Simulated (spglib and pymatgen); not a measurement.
Space group P2₁/c (No. 14); a = 5.797 Å, b = 5.851 Å, c = 10.047 Å, α = 90.00°, β = 125.17°, γ = 90.00°

| atom | site | symmetry | x | y | z |
|---|---|---|---|---|---|
| Sr | 4e | 1 | 0.2565 | 0.4660 | 0.2492 |
| Nb | 2d | -1 | 0.5000 | 0.0000 | 0.5000 |
| In | 2a | -1 | 0.0000 | 0.0000 | 0.0000 |
| O | 4e | 1 | 0.1847 | 0.0194 | 0.2603 |
| O | 4e | 1 | 0.2626 | 0.7046 | 0.0383 |
| O | 4e | 1 | 0.3387 | 0.2241 | 0.0414 |

Problem. Do the factor-group analysis of the Γ-point phonons.

Solution. Point group 2/m, 20 atoms in the primitive cell, 60 modes. Γ = 12Ag + 12Bg + 18Au + 18Bu. Acoustic: Au + 2Bu. IR active: 17Au + 16Bu. Raman active: 12Ag + 12Bg. Silent: none. (Labels as in phonopy's character tables, standard setting.)

The structure is the DFT-relaxed one (GGA, GGA+U or r2SCAN) of Materials Project entry mp-20222. By spglib and pymatgen, symprec 0.01 Å.
